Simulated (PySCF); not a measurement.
Gas-phase reaction: 2 InCl3 ⇌ 2 InCl2 + Cl2

Computed with PySCF (xtb for GFN2) and rigid-rotor harmonic-oscillator thermochemistry at 1 bar. † marks an energy on the PBE0/def2-TZVP geometry and frequencies; other levels use their own. CCSD(T) freezes the core. Open shells (unrestricted): InCl2 (multiplicity 2); the rest are closed-shell singlets. GFN2 has no spin-polarisation term. In: scalar-relativistic def2 core potential, no spin-orbit coupling. InCl2: computed as isolated molecules; such fragments, hydroxides, amides, oligomers or adducts are transient or little studied in the gas. CCSD(T) isn't extrapolated to the basis-set limit.

LDA/def2-TZVP† gives ΔH°(298 K) = 457 kJ.

What do GFN2-xTB, r2SCAN/def2-TZVP†, CCSD(T)/def2-TZVPP† give?

GFN2-xTB: 333 kJ; r2SCAN/def2-TZVP†: 456 kJ; CCSD(T)/def2-TZVPP†: 486 kJ. For scale, ΔH°(298 K) is 457 kJ at this level, 478 kJ at ωB97M-V/def2-TZVP†, and runs from 333 to 530 kJ over the 18 levels computed.
